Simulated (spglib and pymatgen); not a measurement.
Space group Pnma (No. 62); a = 21.2337 Å, b = 4.0165 Å, c = 11.3587 Å, α = β = γ = 90.00°

```tsv
atom	site	symmetry	x	y	z
Lu	4c	.m.	0.1086	0.2500	0.3137
Lu	4c	.m.	0.1577	0.2500	0.0301
Lu	4c	.m.	0.2325	0.7500	0.2399
Lu	4c	.m.	0.4746	0.2500	0.3780
Lu	4c	.m.	0.3601	0.2500	0.0620
Lu	4c	.m.	0.0068	0.2500	0.6109
Te	4c	.m.	0.2367	0.2500	0.4566
Te	4c	.m.	0.1260	0.2500	0.7677
Au	4c	.m.	0.0757	0.7500	0.1320
```

Primitive lattice vectors (Å):
```
21.2337   0.0000   0.0000
 0.0000   4.0165   0.0000
 0.0000   0.0000  11.3587
```

Problem. Give the reciprocal lattice vectors (with 2π) and the volume of the Brillouin zone.

Solution. rows in 1/Å:
```
0.2959  0.0000  0.0000
0.0000  1.5644  0.0000
0.0000  0.0000  0.5532
```

Zone volume 0.2561 Å⁻³.

Problem. How many irreducible k-points remain of a Γ-centred 2×11×4 mesh, with time reversal?

Solution. 36 of 88.

Coordinates from mp-1199600 of the Materials Project (computed, not measured). Worked out with spglib and pymatgen to 0.01 Å.
